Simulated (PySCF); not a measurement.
Computed IR spectrum (relative IR intensity) of a molecule C₄H₄Cl₂. The structure is a stationary point at B3LYP-D3(BJ)/def2-SVP. One conformer was computed; it need not be the lowest. Method: B3LYP-D3(BJ)/def2-SVP run with PySCF. Frequencies are harmonic and unscaled.

Lines under 2 % of the strongest are left out, and lines within 2 cm⁻¹ are merged.

```
ν (cm⁻¹)  relative intensity
--------  ------------------
337                      5.0
429                      2.3
714                       95
914                      100
1074                      79
1379                      29
1652                      80
3177                     4.2
```

### Question
Identify the compound among the candidates.
(A) C=C=CC(Cl)Cl
(B) C=C=C(Cl)CCl
(C) C=C(Cl)C(=C)Cl
(D) ClC1=C(Cl)CC1

### Answer
C, C=C(Cl)C(=C)Cl
